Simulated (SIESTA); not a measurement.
A relaxation of the atoms of Br (Cm, 4 atoms in the cell) with SIESTA.

Level of theory: GGA PBE, numerical atomic orbitals DZP, PseudoDojo PBE standard norm-conserving potentials (rewritten from UPF to PSML) run with SIESTA 5.4.2.

The change in words: one atom moved by 0.15 angstrom; MD.TypeOfRun: default → CG; MD.Steps: default → 40; MD.MaxForceTol: default → 0.001 eV/Ang. Reference geometry:
```
CELL_PARAMETERS angstrom
      2.23328    -3.32499     0.00000
      2.23328     3.32499     0.00000
      0.00000     0.00000     8.69384
ATOMIC_POSITIONS crystal
  Br 0.86100 0.86100 0.88900
  Br 0.63900 0.63900 0.38900
  Br 0.36100 0.36100 0.61100
  Br 0.13900 0.13900 0.11100
```

Reference input (self-consistent single point, DFT, GGA PBE, numerical atomic orbitals DZP, PseudoDojo PBE standard norm-conserving potentials (rewritten from UPF to PSML)): XC.functional = GGA; XC.authors = PBE; potentials = PseudoDojo PBE standard; PAO.BasisSize = DZP; PAO.EnergyShift = 0.005 Ry; MeshCutoff = 400 Ry; kgrid.MonkhorstPack = 6 6 2; OccupationFunction = FD; ElectronicTemperature = 0.02 eV; MaxSCFIterations = 150; SCF.Mixer.Method = Broyden; SCF.Mixer.Weight = 0.2. This run's input differs from it in these lines:

```diff
@@ -17,3 +17,3 @@
 %block AtomicCoordinatesAndAtomicSpecies
-     7.267335178   -0.000000000   14.605360172  1
+     7.267335178   -0.000000000   14.888825734  1
      5.393527501   -0.000000000    6.390871886  1
@@ -42,2 +42,5 @@
 Diag.ParallelOverK           true
+MD.TypeOfRun                 CG
+MD.Steps                     40
+MD.MaxForceTol               0.001 eV/Ang
 WriteForces                  true
```

The program printed (abridged):

```
        iscf     Eharris(eV)        E_KS(eV)     FreeEng(eV)     dDmax    Ef(eV) dHmax(eV)
   scf:    1    -1705.493650    -1710.275104    -1710.275104  0.648500 -4.468422  1.508449
   scf:    2    -1710.568898    -1710.430787    -1710.430787  0.036965 -4.716675  0.923169
   scf:    3    -1710.621157    -1710.543685    -1710.543685  0.058462 -5.122266  0.260046
   scf:    4    -1710.562098    -1710.553341    -1710.553341  0.012478 -5.177960  0.079739
   scf:    5    -1710.558704    -1710.556183    -1710.556183  0.006498 -5.199078  0.036189
   [... 6 lines left out ...]
   scf:   12    -1710.556768    -1710.556768    -1710.556768  0.000025 -5.205694  0.000200
   scf:   13    -1710.556768    -1710.556768    -1710.556768  0.000019 -5.205696  0.000165
   scf:   14    -1710.556768    -1710.556768    -1710.556768  0.000013 -5.205702  0.000137
   scf:   15    -1710.556768    -1710.556768    -1710.556768  0.000009 -5.205707  0.000113
SCF Convergence by DM+H criterion
max |DM_out - DM_in|         :     0.0000089729
max |H_out - H_in|      (eV) :     0.0001130186
SCF cycle converged after 15 iterations

Using DM_out to compute the final energy and forces

siesta: E_KS(eV) =            -1710.5568

siesta: E_KS - E_eggbox =     -1710.5568

siesta: Atomic forces (eV/Ang):
     1   -2.079399    0.000000   -3.385445
   [... lines left out ...]
outcell: Cell volume (Ang**3)        :    129.1147
        iscf     Eharris(eV)        E_KS(eV)     FreeEng(eV)     dDmax    Ef(eV) dHmax(eV)
   [... lines left out ...]

siesta: Program's energy decomposition (eV):
siesta: FreeEng =     -1711.073648

siesta: Atomic forces (eV/Ang):
siesta:      1   -0.229770   -0.000000   -0.031584
siesta:      2   -0.086257    0.000001   -0.098099
siesta:      3    0.225558   -0.000001   -0.019372
siesta:      4    0.091022    0.000000    0.149254
siesta: ----------------------------------------
siesta:    Tot    0.000552   -0.000000    0.000200

siesta: Stress tensor (static) (eV/Ang**3):
siesta:     0.008527    0.000000   -0.002270
siesta:     0.000000   -0.002015    0.000000
siesta:    -0.002271    0.000000    0.010413

siesta: Cell volume =        129.114736 Ang**3

siesta: Pressure (static):
siesta:                Solid            Molecule  Units
siesta:          -0.00006145         -0.00002697  Ry/Bohr**3
siesta:          -0.00564163         -0.00247597  eV/Ang**3
siesta:          -9.03889196         -3.96694672  kBar
```

The relaxation ended unconverged. 

The starting cell has typed, rounded lattice constants, without a prior relaxation at this level. Its lattice was rescaled by up to half a per cent. For this run, on top of that: one atom moved by 0.15 angstrom. Values carry the incompleteness of an atom-centred basis.

Cost on one core of a shared machine: roughly 10 min.
